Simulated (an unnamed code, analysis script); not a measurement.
## NbH: energy less the state without spin against total moment, fitted and tested on a withheld row

System: NbH, 2 Nb and 2 H in the cell, space group Cmme. Cell as run: a = 3.022, b = 3.022, c = 4.804 Å, angles 90.0, 90.0, 104.7°, 4 atoms. From the study “Fixed-spin-moment curve of NbH”.

Method: Free energy against the fixed total moment and moment against field, from collinear runs; PBE, PAW default (analysis script 1). Settings shared by all rows: cutoff 420 eV, 9×9×6 k-mesh, Fermi-Dirac occupations, smearing width 0.05 eV. From parallel starts in this cell no moment survives, so no ferromagnetic state is found at this level (opposed orders were not tried), and it is far: a cell moment of 1 μB costs 322 meV. The mesh is coarse for a state with partly filled levels, so small values and close rankings are not settled.

The table, with one value held back:

| total moment (μB/cell) | energy less the state without spin (meV/cell) |
| --- | --- |
| 0 | 0.0 |
| 0.164 | 9.0 |
| 0.327 | 38.8 |
| 0.491 | 85.5 |
| 0.655 | 148.2 |
| 0.818 | 224.7 |
| 0.982 | 312.1 |
| 1.145 | 406.4 |
| 1.309 | ? |
| 1.473 | 615.1 |
| 1.636 | 728.1 |
| 1.8 | 847.4 |

Q: Choose a law, fit it, and give the withheld energy less the state without spin (total moment = 1.309 μB/cell).

**Law.** Time reversal makes the energy even in the moment, so it is expanded as a Landau series from the state without spin. In symbols, E = c2 M² + c4 M⁴ + c6 M⁶, with energy less the state without spin in meV/cell.

**Fit.** Least squares on 10 rows gives c2 = 366.057, c4 = -49.503 and c6 = 5.3303.

| total moment (μB/cell) | computed | fit | computed − fit |
| --- | --- | --- | --- |
| 0.164 | 9.0 | 9.81 | -0.81 |
| 0.327 | 38.8 | 38.58 | 0.22 |
| 0.491 | 85.5 | 85.45 | 0.05 |
| 0.655 | 148.2 | 148.36 | -0.16 |
| 0.818 | 224.7 | 224.37 | 0.33 |
| 0.982 | 312.1 | 311.74 | 0.36 |
| 1.145 | 406.4 | 406.84 | -0.44 |
| 1.473 | 615.1 | 615.64 | -0.54 |
| 1.636 | 728.1 | 727.33 | 0.77 |
| 1.8 | 847.4 | 847.66 | -0.26 |

The quadratic term is positive, so within this fit the state without spin is locally stable against a small uniform moment.

**Prediction.** At total moment = 1.309 μB/cell the law predicts 508.71 meV/cell. The computed value is 507.5 meV/cell, 1.21 below the prediction. The row lies between fitted rows, so this is an interpolation. The miss is 2.6 times the rms residual of the fit, 0.46.

Wall times in the study that this comes from, which may hold more runs than are used here (unnamed code, SCF, NbH, 4 atoms, k-mesh 9×9×6, cutoff 420 eV), all on 1 thread of Arm Neoverse V2, shared host:

| level | runs | wall time |
| --- | --- | --- |
| PBE, spin-polarised | 18 | 6.2 to 9.8 s each |
| PBE | 1 | 2.3 s |

[Hosts, paths, dates, database ids (printed as entryN), source tags and the programs' standing remarks are cut or masked in the printed files.]
